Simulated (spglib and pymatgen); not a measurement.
Space group Fm-3m (No. 225); a = b = c = 11.538 Å, α = β = γ = 90.00°

| atom | site | symmetry | x | y | z |
|---|---|---|---|---|---|
| Cs | 8c | -43m | 0.2500 | 0.2500 | 0.2500 |
| Tl | 4a | m-3m | 0.0000 | 0.0000 | 0.0000 |
| Hg | 4b | m-3m | 0.5000 | 0.5000 | 0.5000 |
| Br | 24e | 4m.m | 0.0000 | 0.0000 | 0.2543 |

Treat the ions as point charges Cs +1, Tl +3, Hg +1, Br -1: what are the Madelung potentials and the lattice sum per formula unit?

Ewald energy -65.36 eV per Cs2TlHgBr6 (-6306 kJ/mol). Potentials: Cs (8c) -6.72 V, Tl (4a) -19.42 V, Hg (4b) -11.49 V, Br (24e) 7.92 V (zero of potential: the cell average). This is the point-charge term alone, without repulsion, polarisation or covalency.

The structure is the DFT-relaxed one (GGA, GGA+U or r2SCAN) of Materials Project entry mp-1112900. Analysis: spglib and pymatgen, 0.01 Å.
